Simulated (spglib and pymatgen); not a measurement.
Er in Fm-3m

Space group Fm-3m (No. 225); a = 4.9597 Å, b = 4.9597 Å, c = 4.9597 Å, α = 90.00°, β = 90.00°, γ = 90.00°

```tsv
atom	site	symmetry	x	y	z
Er	4a	m-3m	0.0000	0.0000	0.0000
```

Problem. Generate every atomic position in the conventional cell.

Solution. 4 atoms, in fractional coordinates:

| atom | x | y | z |
|---|---|---|---|
| Er | 0.0000 | 0.0000 | 0.0000 |
| Er | 0.0000 | 0.5000 | 0.5000 |
| Er | 0.5000 | 0.0000 | 0.5000 |
| Er | 0.5000 | 0.5000 | 0.0000 |

The structure is the DFT-relaxed one (GGA, GGA+U or r2SCAN) of Materials Project entry mp-10752. Analysis: spglib and pymatgen, 0.01 Å.
